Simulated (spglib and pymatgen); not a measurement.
KV3Cd4O12 structure problem

```cif
data_Cd16K4O48V12
_chemical_formula_sum 'K4 V12 Cd16 O48'
_space_group_name_H-M_alt 'Cc'
_space_group_IT_number 9
_space_group_name_Hall 'C -2yc'
_cell_length_a 13.17550
_cell_length_b 13.75315
_cell_length_c 7.20575
_cell_angle_alpha 90.000
_cell_angle_beta 115.174
_cell_angle_gamma 90.000
loop_
_atom_site_label
_atom_site_type_symbol
_atom_site_symmetry_multiplicity
_atom_site_Wyckoff_symbol
_atom_site_fract_x
_atom_site_fract_y
_atom_site_fract_z
_atom_site_occupancy
K1 K 4 a 0.00060 0.03190 0.75100 1
V1 V 4 a 0.23870 0.10840 0.63700 1
V2 V 4 a 0.26710 0.38790 0.36350 1
V3 V 4 a 0.00170 0.70290 0.25080 1
Cd1 Cd 4 a 0.00360 0.26520 0.25760 1
Cd2 Cd 4 a 0.48280 0.00640 0.53790 1
Cd3 Cd 4 a 0.28030 0.65800 0.35280 1
Cd4 Cd 4 a 0.22340 0.16060 0.14660 1
O1 O 4 a 0.33020 0.49930 0.37950 1
O2 O 4 a 0.12040 0.39880 0.28880 1
O3 O 4 a 0.38710 0.09020 0.70800 1
O4 O 4 a 0.17330 0.00110 0.12370 1
O5 O 4 a 0.45770 0.27530 0.03120 1
O6 O 4 a 0.16400 0.16710 0.40190 1
O7 O 4 a 0.40600 0.11780 0.27170 1
O8 O 4 a 0.28900 0.32060 0.17970 1
O9 O 4 a 0.34120 0.67110 0.10080 1
O10 O 4 a 0.09700 0.62060 0.22650 1
O11 O 4 a 0.22330 0.17650 0.82460 1
O12 O 4 a 0.04750 0.22530 0.96990 1
```

Problem. Treat the ions as point charges K +1, V +5, Cd +2, O -2: what are the Madelung potentials and the lattice sum per formula unit?

Solution. Ewald energy -793.70 eV per KV3Cd4O12 (-76580 kJ/mol). Potentials: K (4a) -12.55 V, V (4a at 0.239, 0.108, 0.637) -51.92 V, V (4a at 0.267, 0.388, 0.364) -52.51 V, V (4a at 0.002, 0.703, 0.251) -51.80 V, Cd (4a at 0.004, 0.265, 0.258) -22.72 V, Cd (4a at 0.483, 0.006, 0.538) -19.92 V, Cd (4a at 0.280, 0.658, 0.353) -23.75 V, Cd (4a at 0.223, 0.161, 0.147) -23.34 V, O (4a at 0.330, 0.499, 0.380) 24.61 V, O (4a at 0.120, 0.399, 0.289) 25.48 V, O (4a at 0.387, 0.090, 0.708) 26.02 V, O (4a at 0.173, 0.001, 0.124) 25.11 V, O (4a at 0.458, 0.275, 0.031) 24.92 V, O (4a at 0.164, 0.167, 0.402) 25.37 V, O (4a at 0.406, 0.118, 0.272) 26.88 V, O (4a at 0.289, 0.321, 0.180) 26.00 V, O (4a at 0.341, 0.671, 0.101) 25.05 V, O (4a at 0.097, 0.621, 0.227) 26.36 V, O (4a at 0.223, 0.176, 0.825) 26.24 V, O (4a at 0.047, 0.225, 0.970) 25.07 V (zero of potential: the cell average). This is the point-charge term alone, without repulsion, polarisation or covalency.

Coordinates from mp-560167 of the Materials Project (computed, not measured). Analysis: spglib and pymatgen, 0.01 Å.
